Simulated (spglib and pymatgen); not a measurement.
```
CELL_PARAMETERS angstrom
      3.18481    -5.25061     0.00000
      3.18481     5.25061     0.00000
      0.00000     0.00000     3.79111
ATOMIC_POSITIONS crystal
  W  0.68419 0.31581 0.00000
  W  0.31581 0.68419 0.00000
  W  0.00000 0.00000 0.00000
  O  0.33728 0.03468 0.00000
  O  0.66272 0.96532 0.00000
  O  0.03468 0.33728 0.00000
  O  0.96532 0.66272 0.00000
  O  0.50000 0.50000 0.00000
  O  0.00000 0.00000 0.50000
  O  0.31082 0.68918 0.50000
  O  0.68918 0.31082 0.50000
```

Write the same structure as an XYZ file.


```xyz
11
Lattice="3.1848 -5.2506 0.0000 3.1848 5.2506 0.0000 0.0000 0.0000 3.7911" Properties=species:S:1:pos:R:3 pbc="T T T"
W      3.1848    -1.9342     0.0000
W      3.1848     1.9342     0.0000
W      0.0000     0.0000     0.0000
O      1.1846    -1.5888     0.0000
O      5.1850     1.5888     0.0000
O      1.1846     1.5888     0.0000
O      5.1850    -1.5888     0.0000
O      3.1848     0.0000     0.0000
O      0.0000     0.0000     1.8956
O      3.1848     1.9866     1.8956
O      3.1848    -1.9866     1.8956
```

The structure is the DFT-relaxed one (GGA, GGA+U or r2SCAN) of Materials Project entry mp-19066. (spglib and pymatgen; tolerance 0.01 Å.)
